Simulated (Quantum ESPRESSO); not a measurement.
Field gradients of Cs3InBr6 from a PBE PAW density (pw.x of a modified build of Quantum ESPRESSO, JTH datasets) with the all-electron reconstruction of Petrilli and co-workers, 20 Ha, k-mesh 4×4×4 through Γ:

```yaml
crystal:
  lattice:
    - [0.00000, 6.04357, 6.04357]
    - [6.04357, 0.00000, 6.04357]
    - [6.04357, 6.04357, 0.00000]
  atoms:
    - { symbol: Cs, position: [0.75000, 0.75000, 0.75000] }
    - { symbol: Cs, position: [0.25000, 0.25000, 0.25000] }
    - { symbol: Cs, position: [0.50000, 0.50000, 0.50000] }
    - { symbol: In, position: [0.00000, 0.00000, 0.00000] }
    - { symbol: Br, position: [0.77807, 0.22193, 0.22193] }
    - { symbol: Br, position: [0.22193, 0.77807, 0.77807] }
    - { symbol: Br, position: [0.22193, 0.77807, 0.22193] }
    - { symbol: Br, position: [0.77807, 0.22193, 0.77807] }
    - { symbol: Br, position: [0.22193, 0.22193, 0.77807] }
    - { symbol: Br, position: [0.77807, 0.77807, 0.22193] }
```
The geometry is a computed Materials Project entry, not a measured one. It is Cs3InBr6 in Fm-3m; whether this form has been observed was not checked. Stability against distortions was not tested. Forces on the atoms reach 0.12 eV/Å at this level.

Vzz is the sum of three terms, each taken along its main axis: the smooth valence density, the ions (nucleus and frozen core) with the augmentation charges of all other spheres, and the all-electron minus smooth density in the atom's own sphere. The split hangs on the datasets.  Cores are frozen. Against all-electron runs on small test molecules, this scheme's |Vzz| missed by −5 % on Br.

```csv
site,smooth valence density,ions and other spheres,own sphere,Vzz (a.u.)
"Br (atoms 5, 6, 7, 8, 9, 10)",-0.121,0.184,___,___
```

What belongs in the gaps?


- Br (atoms 5, 6, 7, 8, 9, 10), own sphere: 2.353
- Br (atoms 5, 6, 7, 8, 9, 10), Vzz (a.u.): 2.416
